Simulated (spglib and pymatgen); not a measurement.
Space group P6₃/mmc (No. 194); a = b = 5.913 Å, c = 14.451 Å, α = β = 90.00°, γ = 120.00°

```json
[
 {"atom": "Ba", "site": "4f", "symmetry": "3m.", "x": "0.6667", "y": "0.3333", "z": "0.0890"},
 {"atom": "Ba", "site": "2b", "symmetry": "-6m2", "x": "0.0000", "y": "0.0000", "z": "0.2500"},
 {"atom": "In", "site": "2a", "symmetry": "-3m.", "x": "0.0000", "y": "0.0000", "z": "0.0000"},
 {"atom": "Ru", "site": "4f", "symmetry": "3m.", "x": "0.3333", "y": "0.6667", "z": "0.1635"},
 {"atom": "O", "site": "12k", "symmetry": ".m.", "x": "0.1733", "y": "0.3465", "z": "0.0859"},
 {"atom": "O", "site": "6h", "symmetry": "mm2", "x": "0.0214", "y": "0.5107", "z": "0.2500"}
]
```

Primitive lattice vectors (Å):
```
 5.9130   0.0000   0.0000
-2.9565   5.1208   0.0000
 0.0000   0.0000  14.4505
```

Question: Give the reciprocal lattice vectors (with 2π) and the volume of the Brillouin zone.

Answer: rows in 1/Å:
```
1.0626  0.6135  0.0000
0.0000  1.2270  0.0000
0.0000  0.0000  0.4348
```

Zone volume 0.5669 Å⁻³.

Question: How many irreducible k-points remain of a Γ-centred 9×9×3 mesh, with time reversal?

Answer: 24 of 243.

Coordinates from mp-22352 of the Materials Project (computed, not measured). By spglib and pymatgen, symprec 0.01 Å.
